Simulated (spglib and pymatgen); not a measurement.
**K2SnHgTe4: one structure**

Space group I-42m (No. 121); a = 8.787 Å, b = 8.787 Å, c = 7.472 Å, α = 90.00°, β = 90.00°, γ = 90.00°

| atom | site | symmetry | x | y | z |
|---|---|---|---|---|---|
| K | 4c | 222. | 0.0000 | 0.5000 | 0.0000 |
| Sn | 2a | -42m | 0.0000 | 0.0000 | 0.0000 |
| Hg | 2b | -42m | 0.0000 | 0.0000 | 0.5000 |
| Te | 8i | ..m | 0.1754 | 0.1754 | 0.2378 |

### Question
Compute the powder pattern for Cu Kα radiation (λ = 1.54184 Å).

### Answer
Simulated powder pattern, Cu Kα, λ = 1.54184 Å (kinematic, ideal powder, no thermal factors, no anomalous dispersion; the 30 strongest lines at most, above 1 %, up to 2θ = 90°):

```csv
2θ (°),d (Å),I/Imax (%),hkl
14.25,6.213,76,(110)
25.61,3.478,95,(211)
27.87,3.202,6.3,(112)
28.74,3.107,44,(220)
31.43,2.846,100,(202)
37.66,2.389,7.2,(222)
40.46,2.230,44,(312)
43.00,2.104,21,(213)
43.71,2.071,22,(330)
44.19,2.049,30,(411)
46.20,1.965,17,(420)
48.05,1.894,19,(402)
48.75,1.868,12,(004)
51.06,1.789,7.0,(114)
52.63,1.739,9.8,(422)
53.15,1.723,7.8,(510)
56.86,1.619,13,(413)
57.58,1.601,12,(224)
57.84,1.594,6.3,(521)
63.53,1.465,10,(600)
66.96,1.398,17,(532)
67.00,1.397,5.9,(215)
67.53,1.387,11,(334)
69.42,1.354,10,(424)
72.60,1.302,17,(622)
74.98,1.267,5.9,(514)
80.10,1.198,6.1,(206)
83.44,1.158,7.4,(642)
83.97,1.153,9.0,(604)
85.44,1.136,5.0,(316)
```

Coordinates from mp-1223855 of the Materials Project (computed, not measured). Analysis: spglib and pymatgen, 0.01 Å.
